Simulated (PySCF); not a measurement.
Gas-phase reaction: InHCl₂ = InH + Cl₂

Energies from PySCF, thermal terms from the rigid-rotor harmonic-oscillator model, ideal gas at 1 bar. † marks an energy on the PBE0/def2-TZVP geometry and frequencies. MP2 and CCSD(T) freeze the core. All species are closed-shell singlets. In: scalar-relativistic def2 core potential, no spin-orbit coupling. InHCl₂, InH: computed as isolated molecules; such fragments, hydroxides, amides, oligomers or adducts are transient or little studied in the gas. MP2 isn't extrapolated to the basis-set limit; its ΔH°(298 K) is 452.9 kJ in def2-SVP and 424.0 kJ in def2-TZVPP. CCSD(T) isn't extrapolated to the basis-set limit; its ΔH°(298 K) is 418.3 kJ in def2-SVP and 407.1 kJ in def2-TZVPP. The harmonic model lacks anharmonicity and excited electronic states, which grow with temperature; levels with a mode under 35 cm⁻¹ are left out. Soft modes under 120 cm⁻¹ make the harmonic entropy rough for InHCl₂.

```
level               ΔE electronic, kJ  ΔH°(298 K), kJ  ΔS°(298 K), J/K  ΔG°(1600 K), kJ
------------------  -----------------  --------------  ---------------  ---------------
BLYP/def2-TZVP†                   355             349              117              169
CCSD(T)/def2-SVP†                 425             418              117              239
M06-2X/def2-TZVP†                 427             420              117              241
MP2/def2-TZVPP†                   431             424              117              244
PBE/def2-TZVP†                    382             376              117              196
PBE0/def2-QZVP†                   406             400              117              220
PBE0/def2-SVP†                    424             417              117              238
ωB97X-V/def2-TZVP†                426             420              117              240
```
ΔH° is lowest at BLYP/def2-TZVP† and highest at MP2/def2-TZVPP†. No reference value is set beside these.
